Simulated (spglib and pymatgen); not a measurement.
## HoAl$_{4}$Ni structure problem

An unreduced description of a crystal follows.

```cif
data_Al8Ho2Ni2
_chemical_formula_sum 'Al8 Ho2 Ni2'
_space_group_name_H-M_alt 'P 1'
_space_group_IT_number 1
_cell_length_a 7.89995
_cell_length_b 10.26137
_cell_length_c 10.26137
_cell_angle_alpha 96.200
_cell_angle_beta 39.658
_cell_angle_gamma 132.015
loop_
_space_group_symop_operation_xyz
  'x, y, z'
loop_
_atom_site_label
_atom_site_type_symbol
_atom_site_fract_x
_atom_site_fract_y
_atom_site_fract_z
_atom_site_occupancy
Al1 Al 0.84793 0.22162 0.91321 1
Al2 Al 0.59793 0.64520 0.73963 1
Al3 Al 0.04492 0.83408 0.10376 1
Al4 Al 0.54492 0.45632 0.98152 1
Al5 Al 0.09793 0.64520 0.23963 1
Al6 Al 0.15094 0.45632 0.37550 1
Al7 Al 0.65094 0.83408 0.49774 1
Al8 Al 0.34793 0.06878 0.56605 1
Ho1 Ho 0.84793 0.02704 0.10779 1
Ho2 Ho 0.34793 0.26336 0.37147 1
Ni1 Ni 0.84793 0.37157 0.76326 1
Ni2 Ni 0.34793 0.91883 0.71600 1
```

Problem. Reduce this cell to its standard setting and name the space group.

Solution. Orthorhombic, point group mmm, Pearson symbol oS24; the primitive cell holds 12 atoms. Sites, in one of the equivalent choices of origin:

Space group Cmcm (No. 63); a = 4.0377 Å, b = 15.2753 Å, c = 6.5488 Å, α = 90.00°, β = 90.00°, γ = 90.00°

| atom | site | symmetry | x | y | z |
|---|---|---|---|---|---|
| Ho | 4c | m2m | 0.0000 | 0.1182 | 0.2500 |
| Al | 4b | 2/m.. | 0.0000 | 0.5000 | 0.0000 |
| Al | 4c | m2m | 0.0000 | 0.0764 | 0.7500 |
| Al | 8f | m.. | 0.0000 | 0.3111 | 0.0530 |
| Ni | 4c | m2m | 0.0000 | 0.2264 | 0.7500 |

Structure: Materials Project mp-16504, relaxed with DFT. Worked out with spglib and pymatgen to 0.01 Å.
